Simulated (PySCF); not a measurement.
Gas-phase reaction: 2 WOCl4 + O2 = 2 WO2Cl2 + 2 Cl2

Computed with PySCF and rigid-rotor harmonic-oscillator thermochemistry at 1 bar. † marks an energy on the PBE0/def2-TZVP geometry and frequencies; other levels use their own. MP2 and CCSD(T) freeze the core. Open shells (unrestricted): O2 (multiplicity 3); the rest are closed-shell singlets. B3LYP is the form with VWN-RPA correlation. W: scalar-relativistic def2 core potential, no spin-orbit coupling. MP2 isn't extrapolated to the basis-set limit. CCSD(T) isn't extrapolated to the basis-set limit. Warning, large T1 diagnostic: WO2Cl2, WOCl4 (CCSD(T)/def2-SVP†).

| level | ΔH°(298 K), kJ |
|---|---|
| B3LYP/def2-TZVP† | … |
| CCSD(T)/def2-SVP† | … |
| HF/def2-TZVP† | … |
| MP2/def2-TZVPP† | -65 |
| PBE/def2-TZVP† | -31 |
| PBE0/def2-SVP† | … |
| PBE0/def2-TZVP | -13 |
| r2SCAN/def2-TZVP† | 18 |
| LDA/def2-TZVP† | 12 |

Q: Fill in the missing entries.

A: 
- B3LYP/def2-TZVP†, ΔH°(298 K), kJ: -58
- CCSD(T)/def2-SVP†, ΔH°(298 K), kJ: -18
- HF/def2-TZVP†, ΔH°(298 K), kJ: 17
- PBE0/def2-SVP†, ΔH°(298 K), kJ: 55
